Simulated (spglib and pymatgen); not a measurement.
```cif
data_Hf8Sc12Si16
_chemical_formula_sum 'Hf8 Sc12 Si16'
_space_group_name_H-M_alt 'P41212'
_space_group_IT_number 92
_space_group_name_Hall 'P 4abw 2nw'
_cell_length_a 7.17058
_cell_length_b 7.17058
_cell_length_c 12.99520
_cell_angle_alpha 90.000
_cell_angle_beta 90.000
_cell_angle_gamma 90.000
loop_
_atom_site_label
_atom_site_type_symbol
_atom_site_symmetry_multiplicity
_atom_site_Wyckoff_symbol
_atom_site_fract_x
_atom_site_fract_y
_atom_site_fract_z
_atom_site_occupancy
Hf1 Hf 8 b 0.00126 0.14249 0.12566 1
Sc1 Sc 4 a 0.32319 0.32319 0.00000 1
Sc2 Sc 8 b 0.34612 0.00375 0.46518 1
Si1 Si 8 b 0.14411 0.20882 0.32373 1
Si2 Si 8 b 0.19951 0.44811 0.18642 1
```

Task: Decompose the zone-centre vibrations into irreducible representations and say which are IR or Raman active.

Result: Point group 422, 36 atoms in the primitive cell, 108 modes. Γ = 13A1 + 14A2 + 14B1 + 13B2 + 27E. Acoustic: A2 + E. IR active: 13A2 + 26E. Raman active: 13A1 + 14B1 + 13B2 + 26E. Silent: none. (Labels as in phonopy's character tables, standard setting.)…

Coordinates from mp-1200760 of the Materials Project (computed, not measured). (spglib and pymatgen; tolerance 0.01 Å.)
